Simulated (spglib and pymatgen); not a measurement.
**CeNdSi2 structure problem**

An unreduced description of a crystal follows.

```
CeNdSi2
1.0
    0.00000     0.00000     8.26766
   -3.95727     5.93879    -8.26766
    0.00000    -5.93879    -8.26766
Ce Nd Si
2 2 4
Direct
  0.41560   0.60230   0.27224
  0.64456   0.60230   0.00120
  0.28499   0.10230   0.00176
  0.05491   0.10230   0.27168
  0.93685   0.10230   0.50635
  0.00099   0.60230   0.50461
  0.69759   0.10230   0.76709
  0.76521   0.60230   0.76883
```

Q: Reduce this cell to its standard setting and name the space group.

A: Orthorhombic, point group mm2, Pearson symbol oP8; the primitive cell holds 8 atoms. Sites, in one of the equivalent choices of origin:

Space group Pmc2₁ (No. 26); a = 3.9573 Å, b = 5.9388 Å, c = 8.2677 Å, α = 90.00°, β = 90.00°, γ = 90.00°

| atom | site | symmetry | x | y | z |
|---|---|---|---|---|---|
| Ce | 2a | m.. | 0.0000 | 0.1355 | 0.6800 |
| Nd | 2b | m.. | 0.5000 | 0.3650 | 0.3199 |
| Si | 2a | m.. | 0.0000 | 0.3679 | 0.0330 |
| Si | 2b | m.. | 0.5000 | 0.1304 | 0.9671 |

Coordinates from mp-1226607 of the Materials Project (computed, not measured). Analysis: spglib and pymatgen, 0.01 Å.
